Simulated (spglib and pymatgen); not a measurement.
Space group R-3, hexagonal axes (No. 148); a = 6.460 Å, b = 6.460 Å, c = 9.374 Å, α = 90.00°, β = 90.00°, γ = 120.00°

```json
[
 {"atom": "K", "site": "6c", "symmetry": "3.", "x": "0.0000", "y": "0.0000", "z": "0.3498"},
 {"atom": "Pt", "site": "3a", "symmetry": "-3.", "x": "0.0000", "y": "0.0000", "z": "0.0000"},
 {"atom": "O", "site": "18f", "symmetry": "1", "x": "0.2769", "y": "0.2266", "z": "0.1294"}
]
```

The cell is strained by +3 % along [010]; perpendicular directions and fractional coordinates are kept.

**Question.** What space group results, and how do the sites split?

**Answer.** Triclinic, point group -1 (order 2, from 6), Pearson symbol aP9. (No energy is implied.) Sites in one of the equivalent settings:

Space group P-1 (No. 2); a = 4.8654 Å, b = 4.9303 Å, c = 4.9303 Å, α = 84.87°, β = 83.28°, γ = 83.28°

```tsv
atom	site	symmetry	x	y	z
K	2i	1	0.3498	0.3498	0.3498
Pt	1a	-1	0.0000	0.0000	0.0000
O	2i	1	0.9028	0.4063	0.0791
O	2i	1	0.0791	0.9028	0.4063
O	2i	1	0.4063	0.0791	0.9028
```

The structure is the DFT-relaxed one (GGA, GGA+U or r2SCAN) of Materials Project entry mp-1080119. Analysis: spglib and pymatgen, 0.01 Å.
